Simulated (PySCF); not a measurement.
Gas-phase reaction: Al(OH)3 → AlOH + H2O2

Energies from PySCF, thermal terms from the rigid-rotor harmonic-oscillator model, ideal gas at 1 bar. † marks an energy on the PBE0/def2-TZVP geometry and frequencies; other levels use their own. All species are closed-shell singlets. B3LYP is the form with VWN-RPA correlation. Al(OH)3: computed as isolated molecules; such fragments, hydroxides, amides, oligomers or adducts are transient or little studied in the gas.

PBE/def2-TZVP† gives ΔH°(298 K) = 618 kJ.

### Question
What do PBE/def2-SVP, M06-2X/def2-TZVP†, B3LYP/def2-TZVP† give?

### Answer
PBE/def2-SVP: 600 kJ; M06-2X/def2-TZVP†: 674 kJ; B3LYP/def2-TZVP†: 642 kJ. For scale, ΔH°(298 K) is 618 kJ at this level, 652 kJ at ωB97M-V/def2-TZVP†, and runs from 600 to 705 kJ over the 18 levels computed.
